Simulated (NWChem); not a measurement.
System: C$_{3}$H$_{3}$F$_{3}$; SMILES F/C=C\C(F)F

```xyz
9

F      0.6911    -2.1054     0.0000
C     -0.5578    -1.6040     0.0000
C     -0.8016    -0.2987     0.0000
C      0.2657     0.7428     0.0000
F      0.1264     1.5484     1.1008
F      0.1264     1.5484    -1.1008
H     -1.3128    -2.3838     0.0000
H     -1.8296     0.0485     0.0000
H      1.2778     0.3304     0.0000
```
Atoms are numbered in this order, from 1.

Computed with NWChem. Pople sets run with spherical d functions. Structure relaxed at the B3LYP/6-31G* (spherical d) level. B3LYP is NWChem's, with the RPA form of VWN correlation. Atomic charges in e: unrestrained fits to the electrostatic potential beside Mulliken populations; buried atoms are poorly determined by the fit.

For level Hartree-Fock/6-31G*:

* **Mulliken F1**: -0.41
* **Mulliken C3**: -0.37
* **Mulliken C4**: 0.74
* **Mulliken F5**: -0.45

### Question
What are these values for level B3LYP/def2-SVP?

### Answer
The Mulliken F1 comes out as -0.20 and the Mulliken C3 is -0.12. The Mulliken C4 is 0.49 and the Mulliken F5 is -0.23.
